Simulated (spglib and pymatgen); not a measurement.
An unreduced description of a crystal follows.

```
EuSeO4
1.0
   -1.32600     3.64511     9.23296
    8.14790    -2.00958    -1.86633
   11.77783     0.12510    -7.26433
Eu O Se
4 16 4
Direct
  0.53315   0.62705   0.36758
  0.03315   0.54159   0.51126
  0.22407   0.85067   0.70218
  0.72407   0.93613   0.55850
  0.71859   0.62905   0.25838
  0.98720   0.27357   0.98011
  0.09076   0.54785   0.34460
  0.21859   0.16871   0.99134
  0.87930   0.30518   0.72253
  0.87792   0.17254   0.34723
  0.27002   0.49075   0.26293
  0.03863   0.84867   0.81138
  0.77002   0.20415   0.08965
  0.66646   0.92987   0.72516
  0.59076   0.50557   0.64946
  0.37930   0.17116   0.84861
  0.48720   0.98697   0.80683
  0.37792   0.30656   0.22115
  0.16646   0.97215   0.42030
  0.53863   0.30901   0.07842
  0.21499   0.39562   0.18262
  0.04223   0.06838   0.00986
  0.71499   0.40934   0.05990
  0.54223   0.08210   0.88714
```

Q: What is the symmetry of this crystal? Give space group, standard cell and sites.

A: Monoclinic, point group 2/m, Pearson symbol mP24; the primitive cell holds 24 atoms. Sites, in one of the equivalent choices of origin:

Space group P2₁/c (No. 14); a = 6.846 Å, b = 7.309 Å, c = 8.597 Å, α = 90.00°, β = 126.93°, γ = 90.00°

| atom | site | symmetry | x | y | z |
|---|---|---|---|---|---|
| Eu | 4e | 1 | 0.1782 | 0.6545 | 0.2791 |
| Se | 4e | 1 | 0.3114 | 0.1636 | 0.1955 |
| O | 4e | 1 | 0.3366 | 0.1086 | 0.0201 |
| O | 4e | 1 | 0.1165 | 0.3400 | 0.1137 |
| O | 4e | 1 | 0.5976 | 0.2122 | 0.3813 |
| O | 4e | 1 | 0.1870 | 0.0007 | 0.2460 |

Structure: Materials Project mp-769334, relaxed with DFT. (spglib and pymatgen; tolerance 0.01 Å.)
